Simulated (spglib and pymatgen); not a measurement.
Simulated powder pattern, Cu Kα1, λ = 1.54056 Å (kinematic, ideal powder, no thermal factors, no anomalous dispersion; the 14 strongest lines at most, above 1 %, up to 2θ = 90°):

```json
[
 {"2θ (°)": "13.65", "I/Imax (%)": "100"},
 {"2θ (°)": "26.31", "I/Imax (%)": "100"},
 {"2θ (°)": "27.50", "I/Imax (%)": "36"},
 {"2θ (°)": "31.86", "I/Imax (%)": "88"},
 {"2θ (°)": "34.81", "I/Imax (%)": "31"},
 {"2θ (°)": "41.78", "I/Imax (%)": "42"},
 {"2θ (°)": "45.68", "I/Imax (%)": "79"},
 {"2θ (°)": "47.90", "I/Imax (%)": "28"},
 {"2θ (°)": "54.15", "I/Imax (%)": "20"},
 {"2θ (°)": "56.77", "I/Imax (%)": "22"},
 {"2θ (°)": "58.69", "I/Imax (%)": "16"},
 {"2θ (°)": "63.62", "I/Imax (%)": "26"},
 {"2θ (°)": "75.72", "I/Imax (%)": "29"},
 {"2θ (°)": "84.50", "I/Imax (%)": "27"}
]
```

Pick the candidate that matches the pattern.
(A) Yb2MgS4, Fd-3m, origin choice 1 (No. 227), a = b = c = 11.2253 Å, α = β = γ = 90.00°
(B) Yb2MnS4, Fd-3m, origin choice 1 (No. 227), a = b = c = 10.8932 Å, α = β = γ = 90.00°
(C) YbCeS3, Cmcm (No. 63), a = 3.8681 Å, b = 13.2013 Å, c = 9.2413 Å, α = β = γ = 90.00°
(D) Yb(MgBi)2, P-3m1 (No. 164), a = b = 4.7895 Å, c = 7.7002 Å, α = β = 90.00°, γ = 120.00°

A, Yb2MgS4, Fd-3m, origin choice 1 (No. 227), a = b = c = 11.2253 Å, α = β = γ = 90.00°

Other candidates: Yb(MgBi)2, DFT-relaxed, Materials Project mp-1068042; YbCeS3, DFT-relaxed, Materials Project mp-1079021; Yb2MnS4, DFT-relaxed, Materials Project mp-20213.

The structure is the DFT-relaxed one (GGA, GGA+U or r2SCAN) of Materials Project entry mp-8272. By spglib and pymatgen, symprec 0.01 Å.
